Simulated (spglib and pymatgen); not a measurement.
```cif
data_Ge4Ni4Tm2
_chemical_formula_sum 'Tm2 Ni4 Ge4'
_space_group_name_H-M_alt 'I4/mmm'
_space_group_IT_number 139
_space_group_name_Hall '-I 4 2'
_cell_length_a 4.00779
_cell_length_b 4.00779
_cell_length_c 9.66871
_cell_angle_alpha 90.000
_cell_angle_beta 90.000
_cell_angle_gamma 90.000
loop_
_atom_site_label
_atom_site_type_symbol
_atom_site_symmetry_multiplicity
_atom_site_Wyckoff_symbol
_atom_site_fract_x
_atom_site_fract_y
_atom_site_fract_z
_atom_site_occupancy
Tm1 Tm 2 a 0.00000 0.00000 0.00000 1
Ni1 Ni 4 d 0.00000 0.50000 0.25000 1
Ge1 Ge 4 e 0.00000 0.00000 0.37201 1
```

Problem. List the strongest reflections for Cu Kα radiation (λ = 1.54184 Å).

Solution. Simulated powder pattern, Cu Kα, λ = 1.54184 Å (kinematic, ideal powder, no thermal factors, no anomalous dispersion; the 30 strongest lines at most, above 1 %, up to 2θ = 90°):

```
2θ (°)  I/Imax (%)    hkl
------  ----------  -----
18.35          1.3  (002)
24.04           14  (101)
31.57           31  (110)
35.75           99  (103)
36.76          100  (112)
37.20          6.4  (004)
45.25           65  (200)
49.57          5.2  (114)
51.88          4.1  (211)
52.55           29  (105)
58.97           47  (213)
59.96          6.1  (204)
65.92           20  (220)
66.78           19  (116)
71.81           23  (215)
74.93          5.7  (310)
77.32           10  (303)
77.93           21  (312)
78.20          2.8  (224)
79.27          5.9  (008)
86.76          1.6  (314)
87.81          3.9  (118)
88.55          1.0  (321)
89.08          6.8  (305)
```

Coordinates from mp-4195 of the Materials Project (computed, not measured). (spglib and pymatgen; tolerance 0.01 Å.)
